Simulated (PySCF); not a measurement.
Gas-phase reaction: 2 ZrCl₄ + O₂ = 2 ZrOCl₂ + 2 Cl₂

Energies from PySCF, thermal terms from the rigid-rotor harmonic-oscillator model, ideal gas at 1 bar. † marks an energy on the PBE0/def2-TZVP geometry and frequencies. MP2 freezes the core. Open shells (unrestricted): O₂ (multiplicity 3); the rest are closed-shell singlets. Zr: scalar-relativistic def2 core potential, no spin-orbit coupling. ZrOCl₂: computed as isolated molecules; such fragments, hydroxides, amides, oligomers or adducts are transient or little studied in the gas. MP2 isn't extrapolated to the basis-set limit.

MP2/def2-TZVPP† gives ΔH°(298 K) = 480 kJ.

**Question.** What do BLYP/def2-TZVP†, M06-2X/def2-TZVP†, PBE/def2-TZVP† give?

**Answer.** BLYP/def2-TZVP†: 492 kJ; M06-2X/def2-TZVP†: 548 kJ; PBE/def2-TZVP†: 509 kJ. For scale, ΔH°(298 K) is 480 kJ at this level, 536 kJ at ωB97M-V/def2-TZVP†, and runs from 432 to 687 kJ over the 18 levels computed.
